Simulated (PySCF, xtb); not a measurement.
BClH₄O₂SSi, SMILES OB(O)S[SiH2]Cl.

GFN2-xTB (xtb) at its own geometry gives an orbital gap of 4.77 eV and a dipole moment of 2.49 D.

The structure is a stationary point at B3LYP-D3(BJ)/def2-SVP. This is a generated structure with no PubChem entry under its InChIKey; it may be hypothetical. One conformer was computed; it need not be the lowest.

Q: What does r2SCAN/def2-TZVP (PySCF) give? (Estimate from the structure and the level; the computed values follow.)

A: gap 6.22 eV (levels -6.90 and -0.68 eV), dipole 1.97 D.
